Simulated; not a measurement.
Species: Al13- (charge -1, multiplicity 1), formula Al₁₃.

**Question.** How many basis functions does frozen-core CCSD(T)/def2-SVPD // B3LYP-D3(BJ)/def2-SVP use, how many core orbitals are frozen, and how many electrons are correlated?

**Answer.** 312 basis functions and 65 frozen orbitals, which leaves 40 correlated electrons. Core time is of the order of minutes.
